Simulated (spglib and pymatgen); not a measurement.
Space group Fm-3m (No. 225); a = b = c = 10.664 Å, α = β = γ = 90.00°

```
atom  site  symmetry       x       y       z
----  ----  --------  ------  ------  ------
Cs      8c      -43m  0.2500  0.2500  0.2500
Li      4b      m-3m  0.5000  0.5000  0.5000
Sb      4a      m-3m  0.0000  0.0000  0.0000
Cl     24e      4m.m  0.0000  0.0000  0.2508
```

### Question
Decompose the zone-centre vibrations into irreducible representations and say which are IR or Raman active.

### Answer
Point group m-3m, 10 atoms in the primitive cell, 30 modes. Γ = A1g + Eg + T1g + 2T2g + 5T1u + T2u. Acoustic: T1u. IR active: 4T1u. Raman active: A1g + Eg + 2T2g. Silent: T1g + T2u. (Labels as in phonopy's character tables, standard setting.)

Structure: Materials Project mp-1111439, relaxed with DFT. Analysis: spglib and pymatgen, 0.01 Å.
